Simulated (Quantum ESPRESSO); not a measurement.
Quantum ESPRESSO 7.5, DFT, PBE, plane waves, PseudoDojo 0.5 standard norm-conserving PBE (local tails restored to the Coulomb form): diamond-structure Si, atoms displaced (Si64), 64 atoms. Basis and mesh were picked for this test and aren't claimed converged.

```fortran
&CONTROL
  calculation = 'scf'
  pseudo_dir = './pseudo'
  outdir = './out'
  tprnfor = .true.
  tstress = .false.
/
&SYSTEM
  ibrav = 0
  nat = 64
  ntyp = 1
  ecutwfc = 36.0
  ecutrho = 144.0
  occupations = 'fixed'
/
&ELECTRONS
  conv_thr = 6.4e-08
/
ATOMIC_SPECIES
Si 28.0850 Si.upf
CELL_PARAMETERS angstrom
 10.862000000000   0.000000000000   0.000000000000
  0.000000000000  10.862000000000   0.000000000000
  0.000000000000   0.000000000000  10.862000000000
ATOMIC_POSITIONS crystal
Si   0.001389000000   0.996375000000   0.000039000000
Si   0.129303000000   0.123690000000   0.129899000000
Si   0.997929000000   0.247701000000   0.251185000000
Si   0.125008000000   0.375147000000   0.376950000000
... (57 lines of coordinates left out) ...
Si   0.870359000000   0.628433000000   0.878081000000
Si   0.747269000000   0.753144000000   0.497510000000
Si   0.874036000000   0.876508000000   0.626731000000
K_POINTS gamma
```

```bash
OMP_NUM_THREADS=4 OPENBLAS_NUM_THREADS=1 mpirun -np 8 pw.x -nk 1 -in pw.in
```

The program reports k-points computed: 1, bands: 128, electrons: 256, G-vectors of the density: 125996, FFT grid: 80×80×80.

It runs on a single node (AMD EPYC (Zen 5), 96 cores on 1 socket, no SMT, 12 L3 cache groups; 94 cores' worth of CPU time may be used).

On 8 ranks × 4 threads, 1 BLAS thread this takes 4.8 s. Each time is the median wall time of two to five repeats, run one at a time on the otherwise empty machine; start-up is included. Processes are pinned to neighbouring cores unless said otherwise. The build: conda-forge: Open MPI 5.0, OpenMP, OpenBLAS 0.3.34 (pthreads), FFTW, ScaLAPACK, ELPA; another build can shift the numbers. Scratch files lie in a memory file system. This build's BLAS runs threads of its own beside OpenMP's, on the same cores; «BLAS threads» counts them.

Task: What should be changed to get the same answer (within 1.0 meV/atom in energy, 10 meV/Å in forces (largest component)) sooner? Keep to 32 cores.

Result: This is not unique; one that fits is going from 8 ranks × 4 threads, 1 BLAS thread to 32 ranks, the fastest of the measured ones that keep the result.

```diff
-OMP_NUM_THREADS=4 OPENBLAS_NUM_THREADS=1 mpirun -np 8 pw.x -nk 1 -in pw.in
+OMP_NUM_THREADS=1 mpirun -np 32 pw.x -nk 1 -in pw.in
```

Time: 4.8 s to 3.3 s (1.4× as fast). These two results differ by: energy under 0.001 meV/atom, forces (largest component) 0.064 meV/Å. Others tried: 16 ranks × 2 threads, 1 BLAS thread (3.8 s); 16 ranks × 2 threads, 2 BLAS threads (7.4 s); 4 ranks × 8 threads, 1 BLAS thread (7.5 s); 8 ranks × 4 threads, 4 BLAS threads (9.1 s); 4 ranks × 8 threads, 8 BLAS threads (10 s); 2 ranks × 16 threads, 16 BLAS threads (14 s); 2 ranks × 16 threads, 1 BLAS thread (14 s). Repeats scatter by up to 6 %. 2 planned settings were not run, for want of time.
